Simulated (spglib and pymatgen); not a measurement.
**Zr₉Re₄B structure problem**

A powder of Zr9Re4B is hexagonal.

Simulated powder pattern, Fe Kα, λ = 1.93735 Å (kinematic, ideal powder, no thermal factors, no anomalous dispersion; the 18 strongest lines at most, above 1 %, up to 2θ = 90°):

```
2θ (°)  I/Imax (%)
------  ----------
15.14          100
33.23          5.8
40.80          6.6
42.00           16
46.56           11
48.48           63
48.83           88
50.29           30
52.77           16
53.93           11
54.31          9.7
55.23           11
58.40          8.4
62.26          5.8
83.21           15
85.96           24
86.40           16
88.09           17
```

Assign Miller indices and find the cell.

Centring P, a = 8.4901 Å, b = 8.4901 Å, c = 8.7187 Å, α = 90.00°, β = 90.00°, γ = 120.00°. Lines: 15.14° (1 0 -1 0), 33.23° (2 0 -2 1), 40.80° (2 1 -3 0), 42.00° (1 0 -1 3), 46.56° (3 0 -3 0), 48.48° (3 0 -3 1), 48.83° (2 1 -3 2), 50.29° (2 0 -2 3), 52.77° (0004), 53.93° (3 0 -3 2), 54.31° (2 2 -4 0), 55.23° (1 0 -1 4), 58.40° (3 1 -4 1), 62.26° (3 0 -3 3), 83.21° (3 2 -5 3), 85.96° (3 0 -3 5), 86.40° (3 3 -6 0), 88.09° (5 0 -5 2). The structure behind the pattern has space group P6₃/mmc (No. 194); the lines alone need not fix it.

Structure: Materials Project mp-1193442, relaxed with DFT. Worked out with spglib and pymatgen to 0.01 Å.
